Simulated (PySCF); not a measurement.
Stepwise substitution at one centre (Ga N(CH3)2-I). Gas-phase values, no solvent. One relaxed conformer stands for each flexible species; it need not be the lowest. Strings in code marks are SMILES.

The HOMO–LUMO gap from two functionals at the same geometries (PBE0-D3(BJ)/def2-SVP), both in PySCF: PBE-D3(BJ)/def2-TZVP and PBE0-D3(BJ)/def2-TZVP. 

```
species                                                                                                  PBE-D3(BJ)/def2-TZVP (eV)  PBE0-D3(BJ)/def2-TZVP (eV)
-------------------------------------------------------------------------------------------------------  -------------------------  --------------------------
0 of 3 N(CH3)2 replaced by I (`[Ga]([N](C)C)([N](C)C)[N](C)C`)                                                                4.02                        6.19
1 of 3 N(CH3)2 replaced by I (`C[N]([Ga]([N](C)C)[I])C` (C–N–Ga–I torsion -16°, I–Ga–N–C torsion 161°))                       3.46                        5.61
2 of 3 N(CH3)2 replaced by I (`C[N](C)[Ga]([I])[I]` (C–N–Ga–I torsion 0°))                                                    3.13                        5.17
3 of 3 N(CH3)2 replaced by I (`[I][Ga]([I])[I]`)                                                                              3.33                        5.22
```

Over these rows, drawn at random from the members with no instability flagged (it was tested for open shells, ions and some series alone), PBE minus PBE0-D3(BJ): mean -2.06 eV, from -2.17 eV to -1.90 eV.
